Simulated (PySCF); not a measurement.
Gas-phase reaction: ZrCl₂(OH)₂ + ZrO₂ + 4 Cl = 2 ZrCl₃OH + O₂

Computed with PySCF (xtb for GFN2) and rigid-rotor harmonic-oscillator thermochemistry at 1 bar. S°(298 K) at PBE0/def2-TZVP differs from the NASA 1993 table for ZrO₂ (-6 J/mol/K); whether the harmonic model or the table's entry is off was not settled. † marks an energy on the PBE0/def2-TZVP geometry and frequencies; other levels use their own. CCSD(T) freezes the core. Open shells (unrestricted): Cl (multiplicity 2, electronic degeneracy 6), O₂ (multiplicity 3); the rest are closed-shell singlets. GFN2 has no spin-polarisation term. Spin-orbit splitting is ignored; it lowers the true energy and changes the entropy of Cl. Zr: scalar-relativistic def2 core potential, no spin-orbit coupling. ZrCl₂(OH)₂, ZrCl₃OH: computed as isolated molecules; such fragments, hydroxides, amides, oligomers or adducts are transient or little studied in the gas. CCSD(T) isn't extrapolated to the basis-set limit; its ΔH°(298 K) is -1049.5 kJ in def2-SVP and -1068.3 kJ in def2-TZVPP. The harmonic model lacks anharmonicity and excited electronic states, which grow with temperature; levels with a mode under 35 cm⁻¹ are left out. Soft modes under 120 cm⁻¹ make the harmonic entropy rough for ZrCl₂(OH)₂, ZrCl₃OH. Warning, large T1 diagnostic: ZrO₂ (CCSD(T)/def2-SVP†).

```
level               ΔE electronic, kJ  ΔH°(298 K), kJ  ΔS°(298 K), J/K  ΔG°(600 K), kJ
------------------  -----------------  --------------  ---------------  --------------
CCSD(T)/def2-SVP†               -1055           -1049             -361            -833
GFN2-xTB                        -1190           -1182             -364            -963
M06-2X/def2-TZVP†               -1143           -1137             -361            -921
PBE0/def2-SVP†                  -1169           -1163             -361            -947
PBE0/def2-TZVP                  -1137           -1132             -361            -915
r2SCAN/def2-TZVP†               -1155           -1149             -361            -933
LDA/def2-TZVP†                  -1285           -1280             -361           -1063
ωB97M-V/def2-TZVP†              -1145           -1139             -361            -923
ωB97X-V/def2-TZVP†              -1149           -1143             -361            -927
```
ΔH° is lowest at LDA/def2-TZVP† and highest at CCSD(T)/def2-SVP†. No reference value is set beside these.
